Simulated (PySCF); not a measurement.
Gas-phase reaction: SnH3F + 2 SnF4 ⇌ 3 SnF2 + 3 HF

Energies from PySCF, thermal terms from the rigid-rotor harmonic-oscillator model, ideal gas at 1 bar. † marks an energy on the PBE0/def2-TZVP geometry and frequencies; other levels use their own. CCSD(T) freezes the core. All species are closed-shell singlets. B3LYP is the form with VWN-RPA correlation. Sn: scalar-relativistic def2 core potential, no spin-orbit coupling. SnH3F: computed as isolated molecules; such fragments, hydroxides, amides, oligomers or adducts are transient or little studied in the gas. CCSD(T) isn't extrapolated to the basis-set limit; its ΔH°(298 K) is -37.8 kJ in def2-SVP and -67.7 kJ in def2-TZVPP. The harmonic model lacks anharmonicity and excited electronic states, which grow with temperature; levels with a mode under 35 cm⁻¹ are left out.

```
level                ΔE electronic, kJ  ΔH°(298 K), kJ  ΔS°(298 K), J/K  ΔG°(800 K), kJ
-------------------  -----------------  --------------  ---------------  --------------
B3LYP/def2-TZVP†                  -153            -142              453            -501
BLYP/def2-TZVP†                   -193            -182              453            -541
CCSD(T)/def2-SVP†                  -49             -38              453            -397
CCSD(T)/def2-TZVPP†                -79             -68              453            -427
HF/def2-TZVP†                      -39             -28              453            -387
M06-2X/def2-TZVP†                  -35             -24              453            -383
PBE/def2-SVP                       -95             -83              446            -435
PBE0/def2-QZVP†                   -105             -94              453            -453
PBE0/def2-SVP†                    -100             -89              453            -448
r2SCAN/def2-TZVP†                  -56             -45              453            -404
```
ΔH° is lowest at BLYP/def2-TZVP† and highest at M06-2X/def2-TZVP†. No reference value is set beside these.
